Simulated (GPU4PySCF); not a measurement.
Hf(Cp)2(Me)2 (C₁₂H₁₆Hf), SMILES [CH3][Hf+2][CH3].c1cc[cH-]c1.c1cc[cH-]c1 (of its parts, which are bonded in the computed structure), neutral, multiplicity 1.

The structure is a stationary point at r2SCAN-D4/def2-TZVP. The spin state was assumed, not searched. The isomer is the one that the SMILES or the coordinates give; other isomers of the formula were not compared. The def2 effective core potentials stand for the cores of Hf; spin–orbit coupling is left out.

These are B3LYP/def2-TZVPD in GPU4PySCF values and carry that method's errors.

Isolated molecule, no solvent.

Computed frontier levels, gap, dipole moment and polarisability:
The highest occupied level comes out as -6.65 eV. The lowest empty level is -1.03 eV, the orbital gap comes out as 5.62 eV and the dipole moment comes out as 1.86 D. The quadrupole, principal values (traceless, Buckingham form, about the centre of nuclear charge) is -4.76, 0.35, 4.40 D·Å, the mean static polarisability is 168.3 bohr³ (24.95 Å³) and the polarisability, principal values comes out as 164.6, 166.6, 173.9 bohr³.
